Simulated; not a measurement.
# N on Al(111): change of the work function, part 2 of 3

How does N on the fcc site change the work function of Al(111) as the layer fills?

Plane-wave DFT, PBE, built-in PAW.

So far, work function, upper face (eV): step 2 (the clean slab) 4.02.

**3. The covered slab, k-mesh 6×6×1, coverage 0.25 ML**

System of this step: Al16N (N/Al(111)). The cell holds 17 atoms: 16 Al and 1 N. Cell: a = 5.728 Å, b = 5.728 Å, c = 26.042 Å, α = 90.0°, β = 90.0°, γ = 60.0°. Vacuum lies along c.

The clean slab as it ended is repeated in the plane and the adsorbate is set on one face; the cell's size fixes the coverage, and the k-mesh shrinks with it to keep the sampling density about even. Adsorbate and upper layers relax, since the dipole depends on the height.

The input, input.yaml:

```yaml
crystal:
  lattice:
    - [5.7275649276, 0.0, 0.0]
    - [2.8637824638, 4.9602167292, 0.0]
    - [0.0, 0.0, 26.0424785282]
  atoms:
    - { symbol: Al, position: [0.0, 0.0, 0.3455892261] }
    - { symbol: Al, position: [0.1666666667, 0.1666666667, 0.4353759408] }
    - { symbol: Al, position: [0.3333333333, 0.3333333333, 0.5231437447] }
    - { symbol: Al, position: [0.0, 0.0, 0.6127493688] }
    - { symbol: Al, position: [0.0, 0.5, 0.3455892261] }
    - { symbol: Al, position: [0.1666666667, 0.6666666667, 0.4353759408] }
    - { symbol: Al, position: [0.3333333333, 0.8333333333, 0.5231437447] }
    - { symbol: Al, position: [0.0, 0.5, 0.6127493688] }
    - { symbol: Al, position: [0.5, 0.0, 0.3455892261] }
    - { symbol: Al, position: [0.6666666667, 0.1666666667, 0.4353759408] }
    - { symbol: Al, position: [0.8333333333, 0.3333333333, 0.5231437447] }
    - { symbol: Al, position: [0.5, 0.0, 0.6127493688] }
    - { symbol: Al, position: [0.5, 0.5, 0.3455892261] }
    - { symbol: Al, position: [0.6666666667, 0.6666666667, 0.4353759408] }
    - { symbol: Al, position: [0.8333333333, 0.8333333333, 0.5231437447] }
    - { symbol: Al, position: [0.5, 0.5, 0.6127493688] }
    - { symbol: "N", position: [0.1666666667, 0.1666666667, 0.6544107739] }
kpoints:
  mp_grid: { grid: [6, 6, 1] }
hamiltonian:
  xc: pbe
scf:
  occupations: { method: fermi_dirac, width: 0.1 }
  convergence: { dr2_threshold: 1.0e-08 }
efield:
  axis: 3
  dipole_correction: true
  ramp_position: 0.97
  ramp_width: 0.06
relax:
  f_tol: 0.02
  max_steps: 60
  constraints: [{ sites: [0, 1, 4, 5, 8, 9, 12, 13] }]
output:
  dos: { projected: true, e_range: [-8, 4] }
  write_potential: true
  write_density: true
  volumetric_format: npy
  elf: true
```

Launch:

```console
dft run input.yaml --threads 2 --pin off --max-ram 3072MiB --backend cpu --events-out ev --progress --plain --runs-dir out
```

Numbers of over 12 decimals in the logs are rounded to 6 here.

Output:

```text
[...]
Crystal: 17 atoms, lattice volume = 739.866 Å³
Basis set: ecut = 420 eV, 14571 PW (Γ), exchange–correlation on 80×80×360 points (8 copies of the dense FFT grid, shifted against one another)
Bands: 44, of which v1, the nominal top of the filled ones, is band 27 counted from 1 (26 counted from 0)
Symmetry: 6 space group operations
[...]
k-points: 7 of 36 (time reversal used)
[...]
SCF iter   1: F=—  HF=-8981.892913 eV  |F-HF|=—  |Δ(HF+E_count)|=         —  Δρ=2.32e-3  dr2=1.94e-1  ethr=1.77e-3  p=-0.184 e·Å  D=-4.50e-2 V/Å  ΔV_dip=1.17 eV  dr2_dipole=6.03e-3  V_vac-E_F(+/−)=5.09/3.92 eV  ⟨swp⟩=14.3  Hψ=2113  notcnv=0  defer=2
[...]
SCF iter   8: F=-8981.879960 eV  HF=-8981.879960 eV  |F-HF|=1.61e-8  |Δ(HF+E_count)|=   3.56e-8  Δρ=4.77e-7  dr2=3.42e-9  ethr=1.89e-11  p=-0.179 e·Å  D=-4.39e-2 V/Å  ΔV_dip=1.14 eV  dr2_dipole=1.83e-10  V_vac-E_F(+/−)=5.00/3.86 eV  ⟨swp⟩=22.6  Hψ=2434  notcnv=0
SCF 1 converged in 8 iterations: F = -8981.879960 eV  dr2 = 3.42e-9
[...]
relax step   1: F+E_penalty+E_count = -8981.87995995 eV  Δ(F+E_penalty+E_count) = +0.000e0 eV  max|allowed force component| = 2.633e0 eV/Å  Δτ_max = 0.0000 Å  (8 SCF iters, accepted)
[...]
SCF iter   1: F=—  HF=-8982.243574 eV  |F-HF|=—  |Δ(HF+E_count)|=         —  Δρ=3.57e-3  dr2=1.39e-1  ethr=2.26e-4  p=-0.179 e·Å  D=-4.39e-2 V/Å  ΔV_dip=1.14 eV  dr2_dipole=1.09e-3  V_vac-E_F(+/−)=5.02/3.88 eV  ⟨swp⟩=1.7  Hψ=1429  notcnv=0  defer=15
[...]
eigensolver tolerance schedule calibrated: the retry pair's looser diagonalisation under-reported the residual by θ = 0.14 (0.12/decade); ethr = c·dr2/N_el runs at the constant in force after the calibration composes with the one it found (an armed cap, an earlier calibration), c = 6.7e-2
[...]
SCF iter   2: F=—  HF=-8982.214025 eV  |F-HF|=—  |Δ(HF+E_count)|=   2.95e-2  Δρ=1.79e-3  dr2=2.95e-2  ethr=1.77e-4  p=-0.137 e·Å  D=-3.36e-2 V/Å  ΔV_dip=0.87 eV  dr2_dipole=3.29e-4  V_vac-E_F(+/−)=4.73/3.86 eV  ⟨swp⟩=2.7  Hψ=647  notcnv=0  defer=15
[...]
SCF iter   8: F=-8982.207756 eV  HF=-8982.207756 eV  |F-HF|=8.02e-9  |Δ(HF+E_count)|=   4.92e-8  Δρ=2.45e-7  dr2=5.82e-10  ethr=1.27e-11  p=-0.151 e·Å  D=-3.69e-2 V/Å  ΔV_dip=0.96 eV  dr2_dipole=2.33e-11  V_vac-E_F(+/−)=4.82/3.86 eV  ⟨swp⟩=19.6  Hψ=2208  notcnv=0
SCF 2 converged in 8 iterations: F = -8982.207756 eV  dr2 = 5.82e-10
[...]
relax step   2: F+E_penalty+E_count = -8982.20775591 eV  Δ(F+E_penalty+E_count) = -3.278e-1 eV  max|allowed force component| = 1.727e0 eV/Å  Δτ_max = 0.1943 Å  (8 SCF iters, accepted)
SCF iter   1: F=—  HF=-8982.494825 eV  |F-HF|=—  |Δ(HF+E_count)|=         —  Δρ=7.06e-3  dr2=4.76e-1  ethr=1.63e-3  p=-0.151 e·Å  D=-3.69e-2 V/Å  ΔV_dip=0.96 eV  dr2_dipole=1.12e-2  V_vac-E_F(+/−)=4.81/3.85 eV  ⟨swp⟩=4.7  Hψ=964  notcnv=0  defer=15
[...]
SCF iter   8: F=-8982.364473 eV  HF=-8982.364473 eV  |F-HF|=6.37e-9  |Δ(HF+E_count)|=   5.67e-8  Δρ=2.49e-7  dr2=8.96e-10  ethr=1.89e-11  p=-0.082 e·Å  D=-2.00e-2 V/Å  ΔV_dip=0.52 eV  dr2_dipole=2.18e-11  V_vac-E_F(+/−)=4.39/3.87 eV  ⟨swp⟩=21.9  Hψ=2253  notcnv=0
SCF 3 converged in 8 iterations: F = -8982.364473 eV  dr2 = 8.96e-10
[...]
relax step   3: F+E_penalty+E_count = -8982.36447316 eV  Δ(F+E_penalty+E_count) = -1.567e-1 eV  max|allowed force component| = 6.436e-1 eV/Å  Δτ_max = 0.1390 Å  (8 SCF iters, accepted)
[...]
relax step   4: F+E_penalty+E_count = -8982.39484672 eV  Δ(F+E_penalty+E_count) = -3.037e-2 eV  max|allowed force component| = 2.983e-2 eV/Å  Δτ_max = 0.0309 Å  (7 SCF iters, accepted)
SCF iter   1: F=—  HF=-8982.395307 eV  |F-HF|=—  |Δ(HF+E_count)|=         —  Δρ=1.98e-4  dr2=1.05e-3  ethr=1.45e-4  p=-0.088 e·Å  D=-2.16e-2 V/Å  ΔV_dip=0.56 eV  dr2_dipole=6.52e-5  V_vac-E_F(+/−)=4.44/3.88 eV  ⟨swp⟩=2.0  Hψ=711  notcnv=0  defer=16
[...]
SCF iter   6: F=-8982.395265 eV  HF=-8982.395265 eV  |F-HF|=1.34e-8  |Δ(HF+E_count)|=   6.42e-8  Δρ=4.29e-7  dr2=2.24e-9  ethr=1.89e-11  p=-0.085 e·Å  D=-2.07e-2 V/Å  ΔV_dip=0.54 eV  dr2_dipole=1.34e-10  V_vac-E_F(+/−)=4.42/3.88 eV  ⟨swp⟩=14.7  Hψ=2189  notcnv=0
SCF 5 converged in 6 iterations: F = -8982.395265 eV  dr2 = 2.24e-9
relax step   5: F+E_penalty+E_count = -8982.39526518 eV  Δ(F+E_penalty+E_count) = -4.185e-4 eV  max|allowed force component| = 7.535e-3 eV/Å  Δτ_max = 0.0128 Å  (6 SCF iters, accepted)
NSCF: frozen V_eff on 7 k-points
[...]
SCF converged after 6 iterations
Free energy (F): -8982.395265 eV
[...]
Internal energy: -8982.162557 eV  (E = F + TS)
E sigma→0 (E₀):  -8982.278911 eV
Entropy (-TS):   -0.232708 eV (-13.689 meV/atom)
Fermi energy:    0.312194 eV
Dipole field:    D = -0.020744 V/Å  (p = -0.084816 e·Å, saw-weighted, corrected)
Work function:   Φ+ = 4.4237 eV   Φ− = 3.8834 eV
[...]
--- Forces (eV/Å), atoms counted from 1 ---
  atom   1  Al    -0.00102417    -0.00059131     0.07735610
  atom   2  Al    -0.00000000    -0.00000000    -0.21521109
  atom   3  Al     0.00045452     0.00026242     0.00297556
  atom   4  Al     0.00264584     0.00152757    -0.00538839
  atom   5  Al    -0.00000000     0.00118261     0.07735610
  atom   6  Al     0.01052990    -0.00607944    -0.02965890
  atom   7  Al    -0.00000000    -0.00052483     0.00297556
  atom   8  Al    -0.00000000    -0.00305515    -0.00538839
  atom   9  Al     0.00102417    -0.00059131     0.07735610
  atom  10  Al     0.00000000     0.01215888    -0.02965890
  atom  11  Al    -0.00045452     0.00026242     0.00297556
  atom  12  Al    -0.00264584     0.00152757    -0.00538839
  atom  13  Al     0.00000000    -0.00000000     0.06202843
  atom  14  Al    -0.01052990    -0.00607944    -0.02965890
  atom  15  Al     0.00000000    -0.00000000     0.00578997
  atom  16  Al     0.00000000    -0.00000000     0.00397553
  atom  17  N      0.00000000     0.00000000     0.00753487
  max |Σ_I F_I| component: 2.92e-5 eV/Å
--- Band table (eV; the first three rows and the last of 7) ---
  k-point 0: bands = [... 23 lower, -1.8377, -1.0151, -1.0151, -0.3390, 0.1437, 0.3441, 0.3441, 0.5358, ... 13 higher]
  k-point 1: bands = [... 23 lower, -1.3049, -0.8145, -0.8062, -0.3504, 0.3300, 0.4565, 0.5256, 0.9336, ... 13 higher]
  k-point 2: bands = [... 23 lower, -0.5683, -0.2571, -0.1022, 0.4570, 0.7594, 0.8403, 0.9507, 1.4425, ... 13 higher]
  k-point 6: bands = [... 23 lower, -0.7973, -0.4974, 0.1036, 0.9940, 1.4691, 1.5039, 1.7312, 2.1242, ... 13 higher]
--- Relaxed structure (5 steps of the walk, 5 accepted, 0 SCFs on fresh bases) ---
  F+E_penalty+E_count = -8982.39526518 eV   max|allowed force component| = 7.535e-3 eV/Å
  atoms:
    - { symbol: Al, position: [-1.7959490104491818e-17, -1.7959490104491818e-17, 0.345589] }
    - { symbol: Al, position: [0.166667, 0.166667, 0.435376] }
    - { symbol: Al, position: [0.330898, 0.330898, 0.522057] }
    - { symbol: Al, position: [-0.0056887, -0.0056887, 0.617186] }
    - { symbol: Al, position: [5.551115123125783e-17, 0.500000, 0.345589] }
    - { symbol: Al, position: [0.166667, 0.666667, 0.435376] }
    - { symbol: Al, position: [0.330898, 0.838204, 0.522057] }
    - { symbol: Al, position: [-0.0056887, 0.511377, 0.617186] }
    - { symbol: Al, position: [0.5, -1.7959490104491818e-17, 0.345589] }
    - { symbol: Al, position: [0.666667, 0.166667, 0.435376] }
    - { symbol: Al, position: [0.838204, 0.330898, 0.522057] }
    - { symbol: Al, position: [0.511377, -0.0056887, 0.617186] }
    - { symbol: Al, position: [0.5, 0.500000, 0.345589] }
    - { symbol: Al, position: [0.666667, 0.666667, 0.435376] }
    - { symbol: Al, position: [0.833333, 0.833333, 0.523501] }
    - { symbol: Al, position: [0.5, 0.500000, 0.605258] }
    - { symbol: N, position: [0.166667, 0.166667, 0.643770] }
```

The job ended after 42 s (2 threads of Arm Neoverse V2, shared host; peak memory 0.86 GiB; 83 s of CPU time).

This run has no spin polarisation although its electron count is odd.

Step by step:

| step | energy less that of the first step (eV) | largest force component (eV/Å) |
| --- | --- | --- |
| 1 | 0.0000 | 2.6329 |
| 2 | -0.3278 | 1.7273 |
| 3 | -0.4845 | 0.6436 |
| 4 | -0.5149 | 0.0298 |
| 5 | -0.5153 | 0.0075 |

The run keeps the 6 symmetry operations that it works with, so distortions that break them were not tested.

The atoms that moved most (Å):

| atom | dx | dy | dz | length |
| --- | --- | --- | --- | --- |
| N17 | 0.000 | 0.000 | -0.277 | 0.277 |
| Al16 | 0.000 | 0.000 | -0.195 | 0.195 |
| Al12 | 0.049 | -0.028 | 0.116 | 0.129 |
| Al8 | 0.000 | 0.056 | 0.116 | 0.129 |
| Al4 | -0.049 | -0.028 | 0.116 | 0.129 |
| Al11 | 0.021 | -0.012 | -0.028 | 0.037 |
| Al7 | 0.000 | 0.024 | -0.028 | 0.037 |
| Al3 | -0.021 | -0.012 | -0.028 | 0.037 |

Final coordinates:

```xyz
17
Lattice="5.7276 0.0000 0.0000 2.8638 4.9602 0.0000 0.0000 0.0000 26.0425" Properties=species:S:1:pos:R:3
Al    0.0000    0.0000    9.0000
Al    1.4319    0.8267   11.3383
Al    2.8429    1.6413   13.5957
Al   -0.0489   -0.0282   16.0731
Al    1.4319    2.4801    9.0000
Al    2.8638    3.3068   11.3383
Al    4.2957    4.1577   13.5957
Al    1.4319    2.5365   16.0731
Al    2.8638    0.0000    9.0000
Al    4.2957    0.8267   11.3383
Al    5.7485    1.6413   13.5957
Al    2.9127   -0.0282   16.0731
Al    4.2957    2.4801    9.0000
Al    5.7276    3.3068   11.3383
Al    7.1595    4.1335   13.6333
Al    4.2957    2.4801   15.7624
N     1.4319    0.8267   16.7654
```

Numbers from this step:

* energy at zero smearing: -8982.2789 eV
* work function, upper face: 4.424 eV
* work function, lower face: 3.883 eV
* dipole along the normal: -0.08482 e·Å
* step between the vacuum levels: 0.5402 eV

Running mean over 2.338 Å of the planar mean; the ramp of the sawtooth is left out. The electron's electrostatic potential energy less the Fermi level by z:

| z (Å) | electron's electrostatic potential energy less the Fermi level (eV) |
| --- | --- |
| 4 | 3.88 |
| 5 | 3.88 |
| 6 | 3.80 |
| 7 | 2.81 |
| 8 | -1.43 |
| 9 | -4.44 |
| 10 | -4.61 |
| 11 | -4.64 |
| 12 | -4.89 |
| 13 | -4.86 |
| 14 | -4.56 |
| 15 | -4.37 |
| 16 | -5.06 |
| 17 | -2.05 |
| 18 | 2.81 |
| 19 | 4.33 |
| 20 | 4.42 |
| 21 | 4.42 |
| 22 | 4.42 |
| 23 | 4.42 |

The density of states has structure finer than the step of the table below, so its rows give means over 0.5 eV, whole bins alone (the curve runs from -8 to 1.98 eV). Peaks (eV: height): -6.53: 14.9, -5.44: 18.1, -4.63: 25.4, -2.83: 17.7, -0.66: 18.0, -0.09: 23.4, 1.11: 20.8.

Table of density of states by energy, zero at the Fermi level; means over each step:

energy (eV), density of states (states/eV a cell) and a bar from the least value:
```
     -7.5        4.7 ########
     -7.0        3.3 
     -6.5        4.9 #########
     -6.0        4.6 #######
     -5.5        6.2 ################
     -5.0        4.5 #######
     -4.5        6.8 ####################
     -4.0        5.6 #############
     -3.5        5.6 #############
     -3.0        7.3 #######################
     -2.5        6.3 #################
     -2.0        6.9 #####################
     -1.5        6.2 ################
     -1.0        8.0 ###########################
     -0.5        5.9 ###############
      0.0        7.1 ######################
      0.5        7.1 ######################
      1.0        8.5 ##############################
      1.5        8.0 ###########################
```

Projected DOS per atom over height of the atomic layer and energy from the Fermi level. Layers: Al4 Al4 Al4 Al4 N from below.

Ten even steps from '_' (0.10 states/eV) to '@' (1.08 states/eV), each cell a mean:
```
::::::..__
++--==--..
==------..
--::::::..
--::::..__
::::::..__
==----::::
::..::..--
--::::--@@
--::::::##
------::**
::..::::@@
::......**
::::::::@@
::::::..##
........--
::....::@@
........--
..::::..::
__..______
__....____
..::::..__
```
Columns: height of the atomic layer (Å) from 9 to 16.8 (not evenly spaced); rows upwards: energy from the Fermi level (eV) from -7.96 to 1.95.

Electrostatic potential energy in the ca plane at fractional y = 0.167, with atoms of Al and N within 0.2 Å of it. With pseudopotentials it is smooth inside the atoms' cores, unlike the true potential.

Values in eV, 8 rows by 16 columns, each cell a mean:
```
-11  -4   0  -1  -3 -13  -2  -9  -5   4   5   5   5   5   5   5
 -4  -2  -9 -11  -2  -5   1  -4  -2   3   4   5   5   5   5   5
  1   0 -12 -12  -1   1   2   1   2   4   4   5   5   5   5   5
 -4  -1  -9 -12  -1  -4   1  -3  -2   3   4   5   5   5   5   5
-11  -4   0  -1  -3 -12  -1  -9  -5   4   5   5   5   5   5   5
 -4  -1  -9 -11  -2  -5   0  -2  -9   3   5   5   5   5   5   5
  1   0 -12 -12  -2   0   2  -1 -17  -1   5   5   5   5   5   5
 -3  -1  -9 -12  -2  -4   1  -2  -9   3   5   5   5   5   5   5
```
Columns run along c (16.0 Å, from fractional 0.32 to 0.94 of the cell; values clipped at the 3rd and 97th percentile), rows up along a (5.7 Å). Atoms in or near the plane, at fractional coordinates: Al at (0.44, 0.17), Al at (0.44, 0.67), N at (0.64, 0.17).

ELF in the ca plane at fractional y = 0.167, with atoms of Al and N within 0.2 Å of it. It is the smooth field of the valence electrons, not physical close to the nuclei.

Ten even steps from '0' (0.00) to '9' (0.83), each cell a mean:
```
98665566766655567654335654210000000000000000
98665566766665567766543331100000000000000000
88766676567766666556777532000000000000000000
77766762115777654335799853100000000000000000
66666741204876653224799864100000000000000000
67666751114777653234799863100000000000000000
88766764346777665445788742100000000000000000
88766666666666667666665431000000000000000000
98655566766555567765433442100000000000000000
98766666666666677643357876421000000000000000
88766664346777776422489999742100000000000000
67666751104777775212588589853100000000000000
66666741214777764212586279863100000000000000
77766762115777775322589899852100000000000000
88766676566667776533469998531000000000000000
```
Columns run along c (16.0 Å, from fractional 0.32 to 0.94 of the cell), rows up along a (5.7 Å). Atoms in or near the plane, at fractional coordinates: Al at (0.44, 0.17), Al at (0.44, 0.67), N at (0.64, 0.17).

Valence density in the ca plane at fractional y = 0.167, with atoms of Al and N within 0.2 Å of it. It is the smooth field of the valence electrons, not physical close to the nuclei.

Ten steps, logarithmic in the rise over the least value, from '0' (0.0 e/Å³) to '9' (3.5 e/Å³), each cell a mean:
```
34443334443344444333344432100000000000000000
34443334443344444333333321100000000000000000
34443344444444443333443321000000000000000000
34433443334444433333443321000000000000000000
33333432223444333333343321000000000000000000
33433433223444333333343321000000000000000000
34443443334444443333443321000000000000000000
34443334444344444333433321000000000000000000
34443334443344444333334332100000000000000000
34443334444444444333445543200000000000000000
34443443334444443333457875310000000000000000
33333433224444443323469996410000000000000000
33333432223444433223479997410000000000000000
34433443334444443323468986310000000000000000
34443344444444443333456654210000000000000000
```
Columns run along c (16.0 Å, from fractional 0.32 to 0.94 of the cell), rows up along a (5.7 Å). Atoms in or near the plane, at fractional coordinates: Al at (0.44, 0.17), Al at (0.44, 0.67), N at (0.64, 0.17).

The relaxation took 5 steps and lowered the energy by 0.52 eV; the largest force on the free atoms ends at 0.0075 eV/Å.

By hand: a sheet of dipoles makes a step −p/(ε₀A) in the electron's potential. With e/ε₀ = 180.95 V·Å, p = -0.08482 e·Å and A = 28.41 Å², that is −180.95 × (-0.08482) / 28.41 = +0.540 eV, and the two vacuum levels of the run differ by +0.540 eV.

The covered face has 4.42 eV, +0.40 eV against the clean one; the bare back face has moved by -0.14 eV, a measure of how thin the slab is.

(Continued in part 3 of 3.)

[Logs are printed without paths, hosts, clocks, repeated set-up lines and the standing remarks that a program may print on its own settings, such as how far it seeks lower states.]

[Hosts, paths, dates, database ids (printed as entryN), source tags and the programs' standing remarks are cut or masked in the printed files.]

[Maps of the electrostatic potential energy from the program leave out the sawtooth potential of an applied field or a dipole correction, so their vacuum need not be flat; planar profiles and work functions include it.]

[The density of states shown here was stored with 400 of the rows of the run's finer table, so its peaks can read low, often by over a quarter, or be missed, and its means over a window can be off by a tenth or more.]
